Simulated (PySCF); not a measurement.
Gas-phase reaction: 3 SnH₂Cl₂ → 2 SnCl₃ + 2 H + SnH₄

Method: PySCF energies (xtb for GFN2) plus ideal-gas RRHO corrections (1 bar). † marks an energy on the PBE0/def2-TZVP geometry and frequencies; other levels use their own. MP2 and CCSD(T) freeze the core. Open shells (unrestricted): SnCl₃ (multiplicity 2), H (multiplicity 2); the rest are closed-shell singlets. GFN2 has no spin-polarisation term. Sn: scalar-relativistic def2 core potential, no spin-orbit coupling. SnH₂Cl₂, SnCl₃: computed as isolated molecules; such fragments, hydroxides, amides, oligomers or adducts are transient or little studied in the gas. MP2 isn't extrapolated to the basis-set limit; its ΔH°(298 K) is 555.9 kJ in def2-SVP and 583.1 kJ in def2-TZVPP. CCSD(T) isn't extrapolated to the basis-set limit. The harmonic model lacks anharmonicity and excited electronic states, which grow with temperature; levels with a mode under 35 cm⁻¹ are left out. Soft modes under 120 cm⁻¹ make the harmonic entropy rough for SnH₂Cl₂, SnCl₃.

ΔH° and ΔS° at 298 K: BLYP/def2-TZVP† 520 kJ, 217 J/K; CCSD(T)/def2-SVP† 574 kJ, 217 J/K; GFN2-xTB 433 kJ, 221 J/K; HF/def2-TZVP† 468 kJ, 217 J/K; MP2/def2-SVP† 556 kJ, 217 J/K.

Task: With the heat capacities included, give log10 K (1 bar) at 1200, 1400, 1600, 1800, 2500 K from BLYP/def2-TZVP†, CCSD(T)/def2-SVP†, GFN2-xTB, HF/def2-TZVP†, MP2/def2-SVP†.

Result: 
| T (K) | BLYP/def2-TZVP† | CCSD(T)/def2-SVP† | GFN2-xTB | HF/def2-TZVP† | MP2/def2-SVP† |
|---|---|---|---|---|---|
| 1200 | -10.8 | -13.2 | -7.1 | -8.5 | -12.4 |
| 1400 | -7.5 | -9.6 | -4.5 | -5.6 | -8.9 |
| 1600 | -5.1 | -6.8 | -2.5 | -3.4 | -6.2 |
| 1800 | -3.2 | -4.7 | -0.9 | -1.6 | -4.2 |
| 2500 | 1.1 | 0.0 | 2.5 | 2.2 | 0.3 |
